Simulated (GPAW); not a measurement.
## 1T-MgBrI monolayer in an electric field

How does 1T-MgBrI monolayer screen a perpendicular field?

Calculated with GPAW 26.7.0; GPAW, PAW setups; layer in a repeated cell with vacuum, relaxation of atoms and in-plane cell, in the first sound run; inputs show where later runs differ.

### 1. The starting structure

The cell holds 3 atoms: 1 I, 1 Mg and 1 Br. Cell: a = 4.040 Å, b = 4.040 Å, c = 18.510 Å, α = 90.0°, β = 90.0°, γ = 120.0°. Vacuum lies along c.

### 2. Relaxing the atoms

Forces are removed first; all later runs use this geometry.

Contents of run.py:

```python
import json
import numpy as np
from ase import Atoms
from ase.filters import FrechetCellFilter
from ase.optimize import BFGS
from gpaw import GPAW, PW

slab = Atoms(
    ['I', 'Mg', 'Br'],
    positions=[
        [2.02000, 1.16625, 8.00000],
        [0.00000, 0.00000, 9.45575],
        [-0.00000, 2.33250, 10.50956]],
    cell=[[4.04, 0.0, 0.0], [-2.02, 3.49874, 0.0], [0.0, 0.0, 18.5096]],
    pbc=[True, True, True])

slab.calc = GPAW(mode=PW(600), xc='PBE', kpts={'size': (9, 9, 1), 'gamma': True},
                 occupations={'name': 'fermi-dirac', 'width': 0.05}, nbands='200%',
                 convergence={'density': 1e-05}, maxiter=200,
                 symmetry={'tolerance': 1e-3}, txt='slab.txt')
result = {}
# The in-plane cell is free; stress needs a cell that repeats along all three vectors
path = []
opt = BFGS(FrechetCellFilter(slab, mask=[1, 1, 0, 0, 0, 1]), maxstep=0.2)
opt.attach(lambda: path.append((slab.get_potential_energy(), slab.positions.tolist(), slab.get_forces().tolist())))
result['relaxed'] = bool(opt.run(fmax=0.02, steps=45))
result['path'] = path
result['cell'] = slab.cell.tolist()
print('in-plane lattice', slab.cell.cellpar().round(4)[[0, 1, 5]])
energy = slab.get_potential_energy()
fermi = slab.calc.get_fermi_level()
v = slab.calc.get_electrostatic_potential().mean((0, 1)) - fermi
n = slab.calc.get_pseudo_density().mean((0, 1))
L = slab.cell[2, 2]
z = np.arange(len(v)) * L / len(v)
low, high = slab.positions[:, 2].min(), slab.positions[:, 2].max()
below, above = np.interp([low - 5.8, high + 5.8], z, v)
slopes = [np.interp(x, z, np.gradient(v, z)) for x in (low - 5.8, high + 5.8)]
eps = np.array([[slab.calc.get_eigenvalues(k, s) for k in range(len(slab.calc.get_ibz_k_points()))]
                for s in range(slab.calc.get_number_of_spins())]) - fermi
top, bottom = eps[eps < 0].max(), eps[eps > 0].min()
dipole = slab.get_dipole_moment()[2]
print(f'energy {energy:.4f} eV, Fermi level {fermi:.4f} eV, dipole {dipole:.5f} e A')
print(f'potential 5.8 A off the faces, from the Fermi level: lower {below:.4f} eV, upper {above:.4f} eV')
print(f'slope of the potential there: lower {slopes[0]:.5f}, upper {slopes[1]:.5f} eV/A')
print(f'nearest levels on the mesh: {top:.4f} and {bottom:.4f} eV')
print('magnetic moment', round(slab.get_magnetic_moment(), 3))
result.update(energy=energy, fermi=fermi, dipole=dipole, below=below, above=above, slopes=slopes, edges=[top, bottom],
              z=z.tolist(), v=v.tolist(), n=n.tolist(), positions=slab.positions.tolist(),
              forces=slab.get_forces(apply_constraint=False).tolist(), moments=slab.get_magnetic_moments().tolist())
json.dump(result, open('result.json', 'w'))
```

Command:

```bash
OMP_NUM_THREADS=1 OPENBLAS_NUM_THREADS=1 python run.py
```

The log of the run:

```text
Step          Energy          fmax
BFGS:    0       -7.845586        2.303721
BFGS:    1       -8.027816        1.941208
BFGS:    2       -8.448532        0.637531
BFGS:    3       -8.479833        0.337039
BFGS:    4       -8.488042        0.341278
BFGS:    5       -8.497041        0.376326
BFGS:    6       -8.513786        0.357893
BFGS:    7       -8.529694        0.240139
BFGS:    8       -8.539191        0.210746
BFGS:    9       -8.541966        0.169258
BFGS:   10       -8.542755        0.123730
BFGS:   11       -8.543652        0.065195
BFGS:   12       -8.544060        0.021230
BFGS:   13       -8.544130        0.005592
in-plane lattice [  4.0561   4.0561 120.    ]
energy -8.5441 eV, Fermi level -1.4158 eV, dipole -0.00633 e A
potential 5.8 A off the faces, from the Fermi level: lower 4.3845 eV, upper 4.4010 eV
slope of the potential there: lower -0.00441, upper -0.00439 eV/A
nearest levels on the mesh: -1.9041 and 1.6566 eV
magnetic moment 0.0
```

It took 8.6 min on 1 thread of Intel Xeon Platinum 8488C (Sapphire Rapids), shared host; peak memory 0.4 GiB.

This step gave:

| Item | Value |
| --- | --- |
| dipole along the normal | -0.006332 e·Å |
| levels nearest the Fermi level on the mesh | -1.904, 1.657 eV from the Fermi level |

The electrostatic potential energy of an electron (without an applied field's), less the Fermi level, planar mean by z:

```
z (Å)  electrostatic potential energy of an electron (without an applied field's), less the Fermi level, planar mean (eV)
  0.0                                                                                                                4.39
  0.5                                                                                                                4.39
  1.0                                                                                                                4.39
  1.5                                                                                                                4.39
  2.0                                                                                                                4.38
  2.5                                                                                                                4.38
  3.0                                                                                                                4.38
  3.5                                                                                                                4.38
  4.0                                                                                                                4.37
  4.5                                                                                                                4.37
  5.0                                                                                                                4.35
  5.5                                                                                                                4.29
  6.0                                                                                                                4.00
  6.5                                                                                                                2.73
  7.0                                                                                                               -2.37
  7.5                                                                                                               -14.0
  8.0                                                                                                               -11.9
  8.5                                                                                                               -3.16
  9.0                                                                                                               -3.54
  9.5                                                                                                               -5.84
 10.0                                                                                                               -3.44
 10.5                                                                                                               -7.72
 11.0                                                                                                               -10.2
 11.5                                                                                                              -0.719
 12.0                                                                                                                3.32
 12.5                                                                                                                4.19
 13.0                                                                                                                4.37
 13.5                                                                                                                4.41
 14.0                                                                                                                4.41
 14.5                                                                                                                4.41
 15.0                                                                                                                4.41
 15.5                                                                                                                4.41
 16.0                                                                                                                4.40
 16.5                                                                                                                4.40
 17.0                                                                                                                4.40
 17.5                                                                                                                4.40
 18.0                                                                                                                4.40
```

The pseudo valence density, planar mean by z:

```
z (Å)  pseudo valence density, planar mean (e/Å³)
 0.00                                           0
 0.53                                           0
 1.06                                           0
 1.41                                           0
 1.94                                           0
 2.47                                           0
 3.00                                      2.0e-6
 3.53                                      1.1e-5
 3.88                                      3.0e-5
 4.41                                      1.5e-4
 4.94                                      7.4e-4
 5.46                                     0.00363
 5.99                                      0.0178
 6.52                                      0.0805
 6.87                                       0.187
 7.40                                       0.225
 7.93                                       0.223
 8.46                                       0.248
 8.99                                       0.299
 9.34                                       0.953
 9.87                                       0.302
10.40                                       0.306
10.93                                       0.274
11.46                                       0.232
11.81                                       0.105
12.34                                      0.0208
12.87                                     0.00384
13.40                                      7.2e-4
13.93                                      1.4e-4
14.46                                      2.6e-5
14.81                                      8.6e-6
15.34                                      1.8e-6
15.87                                           0
16.39                                           0
16.92                                           0
17.28                                           0
17.80                                           0
18.33                                           0
```

The relaxation lowered the energy of the cell by 0.699 eV (energies extrapolated to zero smearing; the optimiser's log prints free energies). The largest force left on a free atom is 0.0056 eV/Å.

### 3. Plane waves, PBE

With the geometry fixed, the planar mean of the potential gives the vacuum level on each side.

This step: GPAW, PAW setups; slab in vacuum (GPAW 26.7.0).

The cell differs from the one that the last finished run ended in (c 18.510 → 19.170 Å).

Changes to run.py since step 2:

```diff
@@ -3,4 +3,2 @@
 from ase import Atoms
-from ase.filters import FrechetCellFilter
-from ase.optimize import BFGS
 from gpaw import GPAW, PW
@@ -10,21 +8,14 @@
     positions=[
-        [2.02000, 1.16625, 8.00000],
-        [0.00000, 0.00000, 9.45575],
-        [-0.00000, 2.33250, 10.50956]],
-    cell=[[4.04, 0.0, 0.0], [-2.02, 3.49874, 0.0], [0.0, 0.0, 18.5096]],
-    pbc=[True, True, True])
+        [2.02805, 1.17090, 8.00000],
+        [0.00000, -0.00000, 9.72909],
+        [0.00000, 2.34180, 11.17007]],
+    cell=[[4.05611, -0.0, 0.0], [-2.02805, 3.51269, 0.0], [0.0, 0.0, 19.1701]],
+    pbc=[True, True, False])
 
-slab.calc = GPAW(mode=PW(600), xc='PBE', kpts={'size': (9, 9, 1), 'gamma': True},
+slab.calc = GPAW(mode=PW(400), xc='PBE', kpts={'size': (9, 9, 1), 'gamma': True},
                  occupations={'name': 'fermi-dirac', 'width': 0.05}, nbands='200%',
                  convergence={'density': 1e-05}, maxiter=200,
+                 poissonsolver={'dipolelayer': 'xy'},
                  symmetry={'tolerance': 1e-3}, txt='slab.txt')
 result = {}
-# The in-plane cell is free; stress needs a cell that repeats along all three vectors
-path = []
-opt = BFGS(FrechetCellFilter(slab, mask=[1, 1, 0, 0, 0, 1]), maxstep=0.2)
-opt.attach(lambda: path.append((slab.get_potential_energy(), slab.positions.tolist(), slab.get_forces().tolist())))
-result['relaxed'] = bool(opt.run(fmax=0.02, steps=45))
-result['path'] = path
-result['cell'] = slab.cell.tolist()
-print('in-plane lattice', slab.cell.cellpar().round(4)[[0, 1, 5]])
 energy = slab.get_potential_energy()
```

The log of the run:

```text
energy -8.4874 eV, Fermi level -1.4449 eV, dipole -0.00469 e A
potential 5.8 A off the faces, from the Fermi level: lower 4.2893 eV, upper 4.3499 eV
slope of the potential there: lower -0.00002, upper 0.00002 eV/A
nearest levels on the mesh: -1.9791 and 1.5831 eV
magnetic moment 0.0
```

Wall time 19 s (1 thread); peak memory 0.22 GiB.

This step gave:

```yaml
dipole_along_the_normal: -0.004695 e·Å
levels_nearest_the_fermi_level_on_the_mesh: -1.979, 1.583 eV from the Fermi level
upper_work_function: 4.350 eV
lower_work_function: 4.289 eV
upper_ionisation_energy: 6.329 eV
```

Electrostatic potential energy of an electron (without an applied field's), less the Fermi level, planar mean against z:

z (Å), electrostatic potential energy of an electron (without an applied field's), less the Fermi level, planar mean (eV) and a bar from the least value:
```
        0        4.3 ##############################
        1        4.3 ##############################
        2        4.3 ##############################
        3        4.3 ##############################
        4        4.3 ##############################
        5        4.3 ##############################
        6        4.1 ##############################
        7        1.4 ##########################
        8      -16.1 
        9       -2.5 ####################
       10       -5.0 ################
       11      -10.6 ########
       12        1.4 ##########################
       13        4.2 ##############################
       14        4.3 ##############################
       15        4.3 ##############################
       16        4.3 ##############################
       17        4.3 ##############################
       18        4.3 ##############################
       19        4.3 ##############################
```

The pseudo valence density, planar mean oscillates, so the rows of the table below give means over windows of 1.07 Å about each position, cut where the curve ends. Its maxima inside the range that stand out by 2 % of the span (Å: e/Å³): 7.5: 0.267, 8.5: 0.301, 9.8: 0.963, 10.9: 0.311. Its minima: 8.1: 0.153, 9.2: 0.198, 10.4: 0.245.

Pseudo valence density, planar mean against z; means over each step:

```
z (Å)  pseudo valence density, planar mean (e/Å³)
 3.74                                      1.3e-5
 4.81                                      3.2e-4
 5.88                                     0.00798
 6.95                                       0.128
 8.02                                       0.219
 9.09                                       0.352
10.16                                       0.496
11.23                                       0.282
12.30                                      0.0859
13.37                                     0.00348
14.44                                      1.2e-4
15.51                                      4.2e-6
```

The layer is gapped, so the Fermi level lies somewhere inside the gap, set by smearing and numerics, and these work functions are no property of the material; the band edges below the vacuum level are. The potential is flat to 2.2e-5 eV/Å where it is read, so the vacuum is wide enough.

### 4. In a field

A uniform field along the normal polarises the slab; the atoms stay fixed, so this is the electronic response alone.

Changes to run.py since step 3:

```diff
@@ -4,2 +4,3 @@
 from gpaw import GPAW, PW
+from gpaw.external import ConstantElectricField
 
@@ -18,2 +19,3 @@
                  poissonsolver={'dipolelayer': 'xy'},
+                 external=ConstantElectricField(-0.2, [0, 0, 1]),
                  symmetry={'tolerance': 1e-3}, txt='slab.txt')
```

The log of the run:

```text
energy -8.4959 eV, Fermi level -1.6807 eV, dipole -0.07975 e A
potential 5.8 A off the faces, from the Fermi level: lower 4.0418 eV, upper 5.0547 eV
slope of the potential there: lower -0.00002, upper 0.00002 eV/A
nearest levels on the mesh: -1.6709 and 1.7945 eV
magnetic moment 0.0
```

The job ended after 64 s (1 thread; peak memory 0.31 GiB).

This step gave:

| Item | Value |
| --- | --- |
| dipole along the normal | -0.07975 e·Å |
| levels nearest the Fermi level on the mesh | -1.671, 1.795 eV from the Fermi level |
| potential below the slab, the applied field's own ramp left out | 4.042 eV from the Fermi level |
| potential above the slab, the applied field's own ramp left out | 5.055 eV from the Fermi level |

Electrostatic potential energy of an electron (without an applied field's), less the Fermi level, planar mean against z:

z (Å), electrostatic potential energy of an electron (without an applied field's), less the Fermi level, planar mean (eV) and a bar from the least value:
```
        0        4.5 #############################
        1        4.0 #############################
        2        4.0 #############################
        3        4.0 #############################
        4        4.0 #############################
        5        4.0 #############################
        6        3.9 ############################
        7        1.3 #########################
        8      -16.1 
        9       -2.3 ####################
       10       -4.6 ################
       11      -10.1 ########
       12        2.0 ##########################
       13        4.9 ##############################
       14        5.0 ##############################
       15        5.1 ##############################
       16        5.1 ##############################
       17        5.1 ##############################
       18        5.1 ##############################
       19        4.8 ##############################
```

Force by atom:

```
atom  x (eV/Å)  y (eV/Å)  z (eV/Å)    size
  I1    0.0000    0.0000    0.0358  0.0358
 Mg2    0.0000    0.0000   -0.0926  0.0926
 Br3    0.0000    0.0000    0.0568  0.0568
```

The dipole is now -0.0797 e Å, against -0.0047 in the run without a field.

[end of part 1 of 3]

[Logs are printed without paths, hosts, clocks, repeated set-up lines and the standing remarks that a program may print on its own settings, such as how far it seeks lower states.]

[Hosts, paths, dates, database ids (printed as entryN), source tags and the programs' standing remarks are cut or masked in the printed files.]
